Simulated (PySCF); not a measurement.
Gas-phase reaction: GaH(CH3)2 + CH2 = Ga(CH3)3

Computed with PySCF and rigid-rotor harmonic-oscillator thermochemistry at 1 bar. † marks an energy on the PBE0/def2-TZVP geometry and frequencies; other levels use their own. CCSD(T) freezes the core. 6-31G* has spherical d functions here. Open shells (unrestricted): CH2 (multiplicity 3); the rest are closed-shell singlets. B3LYP is the form with VWN-RPA correlation. Ga: all electrons, no relativistic terms. Methyl groups turn as free rotors in GaH(CH3)2, Ga(CH3)3. GaH(CH3)2: computed as isolated molecules; such fragments, hydroxides, amides, oligomers or adducts are transient or little studied in the gas. CCSD(T) isn't extrapolated to the basis-set limit. The harmonic model lacks anharmonicity and excited electronic states, which grow with temperature; levels with a mode under 35 cm⁻¹ are left out.

ΔH° and ΔS° at 298 K: B3LYP/6-31G* -433 kJ, -159 J/K; CCSD(T)/def2-SVP† -417 kJ, -159 J/K; HF/6-31G* -291 kJ, -160 J/K.

Task: With the heat capacities included, give log10 K (1 bar) at 600, 800, 1800, 2000, 2500 K from B3LYP/6-31G*, CCSD(T)/def2-SVP†, HF/6-31G*.

Result: 
```csv
T (K),B3LYP/6-31G*,CCSD(T)/def2-SVP†,HF/6-31G*
600,29.3,27.9,16.8
800,19.8,18.8,10.5
1800,4.1,3.7,-0.1
2000,2.8,2.5,-1.0
2500,0.6,0.3,-2.4
```
